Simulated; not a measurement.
## Lattice dynamics of (BeO)1(BN)3 [0001] superlattice, started as wurtzite

Wanted: phonon frequencies of (BeO)1(BN)3 [0001] superlattice, started as wurtzite and what follows from them.

Main program and level: unnamed code; DFT PBEsol, scalar-relativistic, plane waves, PAW.

The structure was built from a prototype and need not be the compound's stable phase.

## 1. The starting structure

The structure is trigonal, space group P3m1 (No. 156). The conventional cell has a = 2.587 Å, b = 2.587 Å, c = 8.520 Å, α = 90.00°, β = 90.00°, γ = 120.00°. B has 3 O at 1.59 Å and 1 N at 1.60 Å nearest. B has 4 N at 1.59 to 1.60 Å nearest. Nearest to Be lie 3 N at 1.59 Å and 1 O at 1.60 Å. Nearest to N lie 4 B at 1.59 to 1.60 Å. N has 4 B at 1.59 to 1.60 Å nearest. Farther neighbours and most contacts between anions are not listed.

Coordinates:

```cif
data_structure
_symmetry_space_group_name_H-M 'P 1'
_symmetry_Int_Tables_number 1
_cell_length_a 2.5875
_cell_length_b 2.5875
_cell_length_c 8.5200
_cell_angle_alpha 90.000
_cell_angle_beta 90.000
_cell_angle_gamma 120.000
_cell_volume 49.40
loop_
_atom_site_label
_atom_site_type_symbol
_atom_site_fract_x
_atom_site_fract_y
_atom_site_fract_z
_atom_site_occupancy
B1 B 0.66667 0.33333 0.25000 1
B2 B 0.33333 0.66667 0.50000 1
B3 B 0.66667 0.33333 0.75000 1
Be4 Be 0.33333 0.66667 0.00000 1
N5 N 0.66667 0.33333 0.43750 1
N6 N 0.33333 0.66667 0.68750 1
N7 N 0.66667 0.33333 0.93750 1
O8 O 0.33333 0.66667 0.18750 1
```

## 2. Coarse relaxation

The start is far from rest, so a relaxation with loose tolerances brings it close first.

The input, input.yaml:

```yaml
crystal:
  lattice:
    - [2.5875, 0.0, 0.0]
    - [-1.29375, 2.24084, 0.0]
    - [0.0, 0.0, 8.52]
  atoms:
    - { symbol: B, position: [0.666667, 0.333333, 0.25] }
    - { symbol: B, position: [0.333333, 0.666667, 0.5] }
    - { symbol: B, position: [0.666667, 0.333333, 0.75] }
    - { symbol: Be, position: [0.333333, 0.666667, 0.0] }
    - { symbol: "N", position: [0.666667, 0.333333, 0.4375] }
    - { symbol: "N", position: [0.333333, 0.666667, 0.6875] }
    - { symbol: "N", position: [0.666667, 0.333333, 0.9375] }
    - { symbol: O, position: [0.333333, 0.666667, 0.1875] }
kpoints:
  mp_grid: { grid: [9, 9, 4] }
hamiltonian:
  xc: pbesol
scf:
  occupations: { method: gaussian, width: 0.1 }
output:
  forces: true
  stress: true
  eigenvalues: true
relax:
  adjacent_minimum: "off"
  f_tol: 0.05
  max_steps: 80
  cell: { stress_tol: 0.5 }
```

Command:

```bash
$ dft run input.yaml --threads 4 --pin off --max-ram 14336MiB --backend cpu --events-out ev --progress --plain --runs-dir out
```

Numbers of over 12 decimals in the logs are rounded to 6 here.

Log:

```text
[...]
atoms:
    - { symbol: B, position: [0.666667, 0.333333, 0.289562] }
    - { symbol: B, position: [0.333333, 0.666667, 0.515666] }
    - { symbol: B, position: [0.666667, 0.333333, 0.743428] }
    - { symbol: Be, position: [0.333333, 0.666667, -0.063430] }
    - { symbol: N, position: [0.666667, 0.333333, 0.451237] }
    - { symbol: N, position: [0.333333, 0.666667, 0.676974] }
    - { symbol: N, position: [0.666667, 0.333333, 0.903937] }
    - { symbol: O, position: [0.333333, 0.666667, 0.232625] }
[key lines of the parts left out:]
SCF converged after 4 iterations
Free energy (F): -2251.912944 eV
Fermi energy:    11.528964 eV
P = ⅓ Tr σ = 0.1424 GPa (1.424 kbar)
```

Run time: 16 s. Hardware: 4 threads of AMD EPYC 9R14 (Zen 4), shared host; peak memory 0.5 GiB.

Relaxation path:

```csv
step,energy less that of the first step (eV),largest force component (eV/Å),pressure (GPa),volume (Å³)
1,0.0000,3.6689,0.71,49.40
2,-0.4588,2.5223,1.01,49.45
3,-0.7187,1.5062,0.21,50.10
4,-0.9097,0.9336,4.12,50.11
5,-0.9875,0.8564,1.22,51.02
6,-1.0650,0.2650,0.35,51.92
7,-1.0796,0.1336,0.55,52.57
8,-1.0809,0.0609,0.12,52.91
9,-1.0800,0.1285,-0.10,53.14
10,-1.0799,0.0123,0.05,53.23
11*,-1.1185,0.0193,1.07,53.23
12,-1.1183,0.0686,-0.18,53.98
13,-1.1173,0.0249,0.07,54.23
14*,-1.1245,0.0269,0.27,54.23
15,-1.1235,0.0062,0.12,54.48
16*,-1.1248,0.0066,0.14,54.48
```

Relaxation steps marked * repeat the geometry before them on a plane-wave basis chosen anew for their cell, so energy and pressure can jump there.

Forces are held to the 6 operations that the run works with; a distortion that breaks them can't arise in this run.

```csv
"conventional cell, symmetrised",before,after,change
a (Å),2.587,2.608,+0.8 %
b (Å),2.587,2.608,+0.8 %
c (Å),8.520,9.248,+8.5 %
volume (Å³/atom),6.18,6.81,+10.3 %
```

The atoms that moved most (Å, as changes of fractional coordinates times the final cell):

```csv
atom,dx,dy,dz,length
Be4,0.000,0.000,-0.587,0.587
O8,0.000,0.000,0.417,0.417
B1,0.000,0.000,0.366,0.366
N7,0.000,0.000,-0.310,0.310
B2,0.000,0.000,0.145,0.145
N5,0.000,0.000,0.127,0.127
N6,0.000,0.000,-0.097,0.097
B3,0.000,0.000,-0.061,0.061
```

Final coordinates:

```cif
data_structure
_symmetry_space_group_name_H-M 'P 1'
_symmetry_Int_Tables_number 1
_cell_length_a 2.6081
_cell_length_b 2.6081
_cell_length_c 9.2477
_cell_angle_alpha 90.000
_cell_angle_beta 90.000
_cell_angle_gamma 120.000
_cell_volume 54.48
loop_
_atom_site_label
_atom_site_type_symbol
_atom_site_fract_x
_atom_site_fract_y
_atom_site_fract_z
_atom_site_occupancy
B1 B 0.66667 0.33333 0.28956 1
B2 B 0.33333 0.66667 0.51567 1
B3 B 0.66667 0.33333 0.74343 1
Be4 Be 0.33333 0.66667 0.93657 1
N5 N 0.66667 0.33333 0.45124 1
N6 N 0.33333 0.66667 0.67697 1
N7 N 0.66667 0.33333 0.90394 1
O8 O 0.33333 0.66667 0.23262 1
```

This step gave:

| Item | Value |
| --- | --- |
| pressure | 0.1424 GPa |
| volume per atom | 6.810 Å³ |
| gap on the k-mesh | 0.5651 eV |
| direct gap on mesh | 0.7272 eV |

In this step the volume went from 6.18 to 6.81 Å³/atom.

## 3. Bringing the structure to rest

Harmonic phonons are second derivatives at a point where the forces vanish, and they are wanted at zero stress, so atoms and cell are relaxed first.

The input, input.yaml:

```yaml
crystal:
  lattice:
    - [2.608088289, 0.0, 0.0]
    - [-1.3040441445, 2.2586707136, 0.0]
    - [0.0, 0.0, 9.2476887918]
  atoms:
    - { symbol: B, position: [0.6666666667, 0.3333333333, 0.2895618398] }
    - { symbol: B, position: [0.3333333333, 0.6666666667, 0.5156663289] }
    - { symbol: B, position: [0.6666666667, 0.3333333333, 0.7434276404] }
    - { symbol: Be, position: [0.3333333333, 0.6666666667, -0.0634300445] }
    - { symbol: "N", position: [0.6666666667, 0.3333333333, 0.4512374151] }
    - { symbol: "N", position: [0.3333333333, 0.6666666667, 0.6769744188] }
    - { symbol: "N", position: [0.6666666667, 0.3333333333, 0.9039374261] }
    - { symbol: O, position: [0.3333333333, 0.6666666667, 0.2326249754] }
kpoints:
  mp_grid: { grid: [15, 15, 4] }
hamiltonian:
  xc: pbesol
scf:
  occupations: { method: gaussian, width: 0.02 }
output:
  forces: true
  stress: true
  eigenvalues: true
  write_density: true
  write_potential: true
  elf: true
  volumetric_format: npy
relax:
  adjacent_minimum: "off"
  f_tol: 0.005
  max_steps: 80
  cell: { stress_tol: 0.05 }
```

Log:

```text
[...]
Crystal: 8 atoms, lattice volume = 54.476 Å³
Basis set: ecut = 420 eV, 1105 PW (Γ), exchange–correlation on 36×36×128 points (8 copies of the dense FFT grid, shifted against one another)
Bands: 24, of which v1, the nominal top of the filled ones, is band 16 counted from 1 (15 counted from 0)
Symmetry: 6 space group operations
[...]
k-points: 100 of 900 (time reversal used)
[...]
SCF iter   1: F=—  HF=-2251.970831 eV  |F-HF|=—  |Δ(HF+E_count)|=         —  Δρ=1.33e-2  dr2=1.62e-1  ethr=1.77e-3  ⟨swp⟩=6.2  Hψ=12141  notcnv=0  defer=4
[...]
SCF iter   7: F=-2251.913190 eV  HF=-2251.913190 eV  |F-HF|=6.38e-9  |Δ(HF+E_count)|=   4.72e-8  Δρ=8.62e-6  dr2=3.11e-8  ethr=3.13e-10  ⟨swp⟩=15.5  Hψ=17371  notcnv=0
SCF 1 converged in 7 iterations: F = -2251.913190 eV  dr2 = 3.11e-8
[...]
relax step   1: F+E_penalty+E_count = -2251.91318979 eV  Δ(F+E_penalty+E_count) = +0.000e0 eV  max|allowed force component| = 6.745e-3 eV/Å  Δτ_max = 0.0000 Å  P = +0.148 GPa  Ω = 54.476 Å³  (7 SCF iters, dr2 threshold 1.00e-7 eV, accepted)
Crystal: 8 atoms, lattice volume = 54.570 Å³
[...]
SCF iter   7: F=-2251.912715 eV  HF=-2251.912715 eV  |F-HF|=1.08e-9  |Δ(HF+E_count)|=   7.78e-9  Δρ=3.86e-6  dr2=4.22e-9  ethr=4.62e-10  ⟨swp⟩=8.4  Hψ=13230  notcnv=0
SCF 2 converged in 7 iterations: F = -2251.912715 eV  dr2 = 4.22e-9
relax step   2: F+E_penalty+E_count = -2251.91271452 eV  Δ(F+E_penalty+E_count) = +4.753e-4 eV  max|allowed force component| = 3.559e-3 eV/Å  Δτ_max = 0.0051 Å  P = +0.047 GPa  Ω = 54.570 Å³  energy of the carried Pulay correction = -5.523e-4 eV  (7 SCF iters, dr2 threshold 1.48e-7 eV, accepted)
Crystal: 8 atoms, lattice volume = 54.649 Å³
[...]
SCF iter   7: F=-2251.912278 eV  HF=-2251.912278 eV  |F-HF|=1.04e-9  |Δ(HF+E_count)|=   5.74e-9  Δρ=3.49e-6  dr2=3.27e-9  ethr=7.69e-11  ⟨swp⟩=6.7  Hψ=13738  notcnv=0
SCF 3 converged in 7 iterations: F = -2251.912278 eV  dr2 = 3.27e-9
relax step   3: F+E_penalty+E_count = -2251.91227771 eV  Δ(F+E_penalty+E_count) = +4.368e-4 eV  max|allowed force component| = 2.608e-3 eV/Å  Δτ_max = 0.0044 Å  P = -0.011 GPa  Ω = 54.649 Å³  energy of the carried Pulay correction = -1.011e-3 eV  (7 SCF iters, dr2 threshold 2.46e-8 eV, accepted)
[...]
SCF iter   6: F=-2251.913289 eV  HF=-2251.913289 eV  |F-HF|=3.14e-11  |Δ(HF+E_count)|=  1.27e-10  Δρ=2.32e-7  dr2=1.02e-11  ethr=1.00e-12  ⟨swp⟩=6.1  Hψ=9692  notcnv=0
SCF 4 converged in 6 iterations: F = -2251.913289 eV  dr2 = 1.02e-11
relax step   4: F+E_penalty+E_count = -2251.91328907 eV  Δ(F+E_penalty+E_count) = -1.011e-3 eV  max|allowed force component| = 2.749e-3 eV/Å  Δτ_max = 0.0000 Å  P = +0.019 GPa  Ω = 54.649 Å³  stress off target by 2.90e-2 GPa  SCF on the basis re-selected at this cell (its energy is not comparable with the rows above)  (6 SCF iters)
[...]
SCF converged after 6 iterations
Free energy (F): -2251.913289 eV
[...]
Internal energy: -2251.913289 eV  (E = F + TS)
E sigma→0 (E₀):  -2251.913289 eV
Fermi energy:    11.476681 eV
[...]
--- Forces (eV/Å), atoms counted from 1 ---
  atom   1  B      0.00000000     0.00000000    -0.00029794
  atom   2  B     -0.00000000    -0.00000000    -0.00141092
  atom   3  B      0.00000000     0.00000000    -0.00148681
  atom   4  Be    -0.00000000    -0.00000000    -0.00220558
  atom   5  N     -0.00000000    -0.00000000     0.00096011
  atom   6  N      0.00000000     0.00000000     0.00134919
  atom   7  N     -0.00000000    -0.00000000     0.00274891
  atom   8  O     -0.00000000    -0.00000000     0.00034254
  max |Σ_I F_I| component: 4.98e-7 eV/Å
--- Stress (GPa, compression-positive) ---
        0.013738       0.000000      -0.000000
        0.000000       0.013738      -0.000000
       -0.000000      -0.000000       0.029029
  P = ⅓ Tr σ = 0.0188 GPa (0.188 kbar)
--- Band table (eV; the first three rows and the last of 100) ---
  k-point 0: bands = [... 12 lower, 8.5597, 8.5597, 11.2102, 11.2102, 11.9294, 14.9003, 14.9003, 15.6184, ... 4 higher]
  k-point 1: bands = [... 12 lower, 8.5602, 8.5602, 11.2101, 11.2101, 11.9703, 14.8997, 14.8997, 15.5681, ... 4 higher]
  k-point 2: bands = [... 12 lower, 8.5605, 8.5605, 11.2099, 11.2099, 12.0104, 14.8991, 14.8991, 15.5220, ... 4 higher]
  k-point 99: bands = [... 12 lower, 4.1960, 5.7967, 7.2427, 8.1223, 13.3536, 16.8347, 17.0160, 17.0647, ... 4 higher]
--- Relaxed structure (3 steps of the walk, 3 accepted, 1 SCFs on fresh bases) ---
[...]
cell:  # Å, volume = 54.6488 Å³
    - [2.608240, 0, 0]
    - [-1.304120, 2.258802, 0]
    - [0, 0, 9.275879]
  atoms:
    - { symbol: B, position: [0.666667, 0.333333, 0.290430] }
    - { symbol: B, position: [0.333333, 0.666667, 0.515890] }
    - { symbol: B, position: [0.666667, 0.333333, 0.742997] }
    - { symbol: Be, position: [0.333333, 0.666667, -0.064385] }
    - { symbol: N, position: [0.666667, 0.333333, 0.451649] }
    - { symbol: N, position: [0.333333, 0.666667, 0.676733] }
    - { symbol: N, position: [0.666667, 0.333333, 0.903040] }
    - { symbol: O, position: [0.333333, 0.666667, 0.233646] }
```

It took 9.5 s on 4 threads; peak memory 0.55 GiB.

Step by step:

```csv
step,energy less that of the first step (eV),largest force component (eV/Å),pressure (GPa),volume (Å³)
1,0.0000,0.0067,0.15,54.48
2,0.0005,0.0036,0.05,54.57
3,0.0009,0.0026,-0.01,54.65
4*,-0.0001,0.0027,0.02,54.65
```

Relaxation steps marked * repeat the geometry before them on a plane-wave basis chosen anew for their cell, so energy and pressure can jump there.

Forces are held to the 6 operations that the run works with; a distortion that breaks them can't arise in this run.

```csv
"conventional cell, symmetrised",before,after,change
a (Å),2.608,2.608,+0.0 %
b (Å),2.608,2.608,+0.0 %
c (Å),9.248,9.276,+0.3 %
volume (Å³/atom),6.81,6.83,+0.3 %
```

Final coordinates:

```cif
data_structure
_symmetry_space_group_name_H-M 'P 1'
_symmetry_Int_Tables_number 1
_cell_length_a 2.6082
_cell_length_b 2.6082
_cell_length_c 9.2759
_cell_angle_alpha 90.000
_cell_angle_beta 90.000
_cell_angle_gamma 120.000
_cell_volume 54.65
loop_
_atom_site_label
_atom_site_type_symbol
_atom_site_fract_x
_atom_site_fract_y
_atom_site_fract_z
_atom_site_occupancy
B1 B 0.66667 0.33333 0.29043 1
B2 B 0.33333 0.66667 0.51589 1
B3 B 0.66667 0.33333 0.74300 1
Be4 Be 0.33333 0.66667 0.93562 1
N5 N 0.66667 0.33333 0.45165 1
N6 N 0.33333 0.66667 0.67673 1
N7 N 0.66667 0.33333 0.90304 1
O8 O 0.33333 0.66667 0.23365 1
```

Numbers from this step:

* pressure: 0.01883 GPa
* gap on the k-mesh: 0.5331 eV
* volume per atom: 6.831 Å³
* direct gap on mesh: 0.7192 eV

Valence density in the ac plane at fractional y = 0.667, with atoms of B and Be and N and O within 0.2 Å of it. It is the smooth field of the valence electrons, not physical close to the nuclei.

Ten steps, logarithmic in the rise over the least value, from '_' (0.0 e/Å³) to '@' (7.0 e/Å³), each cell a mean:
```
==----::....::----==========
++====--....::--==++++++++++
++====--::::----====++++++++
==----::::::::------========
------::::::::--------------
======++++++++======--------
++++**####%%####**++========
++**##%%%%%%%%##**++==----==
==++**##%%%%####++==--::::--
--==++********++==--::::::::
--====++++++++++==----::::--
====++==----==++++==========
++++++========++++++++++++++
====------------======++++++
----::::::::::::------======
----------------------------
====++**####**++++==--------
++**##%%@@@@@@%%**++==----==
==**##@@@@@@@@%%**++--------
--==**##%%%%##**++--::....::
..::----====----::..________
______........______________
____________________________
::::............::::::::::::
```
Columns run along a (2.6 Å), rows up along c (9.3 Å). Atoms in or near the plane, at fractional coordinates: B at (0.33, 0.52), Be at (0.33, 0.94), N at (0.33, 0.68), O at (0.33, 0.23).

Electrostatic potential energy in the ac plane at fractional y = 0.667, with atoms of B and Be and N and O within 0.2 Å of it. With pseudopotentials it is smooth inside the atoms' cores, unlike the true potential.

Ten even steps from '_' (-47 eV) to '@' (13 eV), each cell a mean:
```
@@%%**==--::--++##@@@@@@@@@@
@@##++--....::==##%%@@@@@@@@
@@%%##**++++++##%%@@@@%%%%@@
@@@@@@@@%%%%@@@@@@@@@@@@@@@@
@@@@@@@@@@@@@@@@@@@@@@@@@@@@
%%@@@@%%%%%%%%@@@@@@%%%%%%%%
%%%%**--::..::++##%%%%%%%%%%
@@##--________::**%%@@@@@@@@
@@%%**--....::++##@@@@@@@@@@
@@%%%%**++++**##%%@@@@@@@@@@
%%##++::....::==##%%@@@@@@@@
%%**--________::++%%%%@@@@%%
%%%%**==::::--++##%%%%%%%%%%
%%%%%%%%####%%%%%%%%%%%%%%%%
@@@@@@@@@@@@@@@@@@@@@@%%%%%%
%%%%@@@@@@@@@@@@%%%%%%%%%%%%
%%%%##**++++**##%%%%########
%%##==::____..--**%%########
%%##--..____..::++%%%%%%%%%%
@@@@##++====++##%%@@@@@@@@@@
@@@@@@@@@@@@@@@@@@@@@@@@@@@@
@@@@@@@@@@@@@@@@@@@@@@@@@@@@
@@@@@@@@@@@@@@@@@@@@@@@@@@@@
@@@@%%%%######%%@@@@@@@@@@@@
```
Columns run along a (2.6 Å; values clipped at the 3rd and 97th percentile), rows up along c (9.3 Å). Atoms in or near the plane, at fractional coordinates: B at (0.33, 0.52), Be at (0.33, 0.94), N at (0.33, 0.68), O at (0.33, 0.23).

ELF in the ac plane at fractional y = 0.667, with atoms of B and Be and N and O within 0.2 Å of it. It is the smooth field of the valence electrons, not physical close to the nuclei.

Ten even steps from '_' (0.00) to '@' (0.90), each cell a mean:
```
##**--________::++##########
%%##==________--**%%%%%%%%%%
####==..______--**##%%%%%%%%
++==::..____..::--++++******
::::..............::--====--
==++++**********++==--::::--
##%%@@##**++##%%@@%%**----++
##%%%%++....==##%%%%**--::++
++##%%##****##%%%%**--....::
--++%%@@@@@@@@%%**--..____..
--================--::::::::
****==..______--++**********
%%##**--....--++##%%%%####%%
**++==--::::--==++****####**
--::..________..::--==++++++
::..::::::::::::::::--------
==++####%%%%####**++--::::--
##%%%%##++++##%%%%##++--::==
**%%%%##++++**%%%%##==::..--
==##@@@@@@@@@@@@%%++::____..
..==**##%%%%%%**==::________
______....::....____________
..________________..........
++--::________..--==++++++++
```
Columns run along a (2.6 Å), rows up along c (9.3 Å). Atoms in or near the plane, at fractional coordinates: B at (0.33, 0.52), Be at (0.33, 0.94), N at (0.33, 0.68), O at (0.33, 0.23).

In this step the volume went from 6.81 to 6.83 Å³/atom.

## 4. Relaxing to small forces for the phonons

Phonons need a cell at rest on their own settings, so the relaxation is repeated with tight tolerances on forces and stress, using the mesh and the filling of the phonon run that follows.

The input, input.yaml:

```yaml
crystal:
  lattice:
    - [2.6082397237, 0.0, 0.0]
    - [-1.3041198618, 2.2588018599, 0.0]
    - [0.0, 0.0, 9.2758785723]
  atoms:
    - { symbol: B, position: [0.6666666667, 0.3333333333, 0.2904296575] }
    - { symbol: B, position: [0.3333333333, 0.6666666667, 0.515889642] }
    - { symbol: B, position: [0.6666666667, 0.3333333333, 0.7429970279] }
    - { symbol: Be, position: [0.3333333333, 0.6666666667, -0.0643846966] }
    - { symbol: "N", position: [0.6666666667, 0.3333333333, 0.4516486083] }
    - { symbol: "N", position: [0.3333333333, 0.6666666667, 0.6767329445] }
    - { symbol: "N", position: [0.6666666667, 0.3333333333, 0.9030404361] }
    - { symbol: O, position: [0.3333333333, 0.6666666667, 0.2336463802] }
kpoints:
  mp_grid: { grid: [18, 18, 4] }
hamiltonian:
  xc: pbesol
scf:
  occupations: { method: fixed }
output:
  forces: true
  stress: true
  eigenvalues: true
relax:
  adjacent_minimum: "off"
  f_tol: 0.001
  max_steps: 60
  cell: { stress_tol: 0.01 }
```

Log:

```text
[...]
Crystal: 8 atoms, lattice volume = 54.649 Å³
Basis set: ecut = 420 eV, 1105 PW (Γ), exchange–correlation on 36×36×128 points (8 copies of the dense FFT grid, shifted against one another)
Bands: 24, of which v1, the nominal top of the filled ones, is band 16 counted from 1 (15 counted from 0)
Symmetry: 6 space group operations
[...]
atoms:
    - { symbol: B, position: [0.666667, 0.333333, 0.290698] }
    - { symbol: B, position: [0.333333, 0.666667, 0.515957] }
    - { symbol: B, position: [0.666667, 0.333333, 0.742867] }
    - { symbol: Be, position: [0.333333, 0.666667, -0.064708] }
    - { symbol: N, position: [0.666667, 0.333333, 0.451778] }
    - { symbol: N, position: [0.333333, 0.666667, 0.676666] }
    - { symbol: N, position: [0.666667, 0.333333, 0.902778] }
    - { symbol: O, position: [0.333333, 0.666667, 0.233963] }
[key lines of the parts left out:]
SCF converged after 5 iterations
Free energy (F): -2251.913265 eV
Fermi energy:    11.197098 eV
P = ⅓ Tr σ = -0.0035 GPa (-0.035 kbar)
```

It took 22 s on 4 threads; peak memory 0.59 GiB.

Little changed from the start: no atom moved by 0.005 Å and no cell edge by 0.1 %.

Numbers from this step:

| Property | Result |
| --- | --- |
| pressure | -0.003490 GPa |
| gap on the k-mesh | 0.5160 eV |
| volume per atom | 6.837 Å³ |
| direct gap on mesh | 0.7182 eV |

The largest force component left is 0.29 meV/Å and the pressure is -0.003 GPa, within the tolerances set. The cell now holds 6.84 Å³/atom.

(Continued in part 2 of 2.)

[Logs are printed without paths, hosts, clocks, repeated set-up lines and the standing remarks that a program may print on its own settings, such as how far it seeks lower states.]

[Hosts, paths, dates, database ids (printed as entryN), source tags and the programs' standing remarks are cut or masked in the printed files.]
